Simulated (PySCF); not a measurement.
Gas-phase reaction: SnH₄ + HCl = SnHCl + 2 H₂

Energies from PySCF, thermal terms from the rigid-rotor harmonic-oscillator model, ideal gas at 1 bar. † marks an energy on the PBE0/def2-TZVP geometry and frequencies; other levels use their own. MP2 and CCSD(T) freeze the core. All species are closed-shell singlets. B3LYP is the form with VWN-RPA correlation. Sn: scalar-relativistic def2 core potential, no spin-orbit coupling. SnHCl: computed as isolated molecules; such fragments, hydroxides, amides, oligomers or adducts are transient or little studied in the gas. MP2 isn't extrapolated to the basis-set limit; its ΔH°(298 K) is -13.0 kJ in def2-SVP and -37.8 kJ in def2-TZVPP. CCSD(T) isn't extrapolated to the basis-set limit; its ΔH°(298 K) is -12.9 kJ in def2-SVP and -21.6 kJ in def2-TZVPP. The harmonic model lacks anharmonicity and excited electronic states, which grow with temperature; levels with a mode under 35 cm⁻¹ are left out.

| level | ΔE electronic, kJ | ΔH°(298 K), kJ | ΔS°(298 K), J/K | ΔG°(1200 K), kJ |
|---|---|---|---|---|
| B3LYP/def2-TZVP† | -50 | -59 | 119 | -211 |
| BLYP/def2-TZVP† | -71 | -80 | 119 | -231 |
| CCSD(T)/def2-TZVPP† | -13 | -22 | 119 | -173 |
| HF/def2-TZVP† | -20 | -29 | 119 | -181 |
| MP2/def2-SVP† | -4 | -13 | 119 | -165 |
| PBE/def2-SVP | -32 | -40 | 120 | -191 |
| PBE0/def2-QZVP† | -20 | -29 | 119 | -181 |
| PBE0/def2-SVP† | -11 | -20 | 119 | -172 |
| PBE0/def2-TZVP | -23 | -31 | 119 | -183 |
| r2SCAN/def2-TZVP† | -33 | -42 | 119 | -194 |
| ωB97X-V/def2-TZVP† | -16 | -25 | 119 | -176 |
ΔH° is lowest at BLYP/def2-TZVP† and highest at MP2/def2-SVP†. No reference value is set beside these.
